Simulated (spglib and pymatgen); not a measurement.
Cs2NaAlF6: trigonal, a = 6.2769 Å, b = 6.2769 Å, c = 30.3891 Å, α = 90.00°, β = 90.00°, γ = 120.00°.

Task: Give the spacings of the planes (2 1 -1) and (013) and the angle between them.

Result: d(2 1 -1) = 2.050 Å, d(013) = 4.790 Å, angle between normals 50.8°; both lie in the zone [2 -3 1].

Task: Give the spacings of the planes (201) and (232) and the angle between them.

Result: d(201) = 2.707 Å, d(232) = 1.243 Å, angle between normals 36.5°; both lie in the zone [-3 -2 6].

Task: Give the spacings of the planes (3 -2 1) and (3 3 -2) and the angle between them.

Result: d(3 -2 1) = 2.050 Å, d(3 3 -2) = 1.044 Å, angle between normals 71.3°; both lie in the zone [1 9 15].

Coordinates from mp-6528 of the Materials Project (computed, not measured). (spglib and pymatgen; tolerance 0.01 Å.)
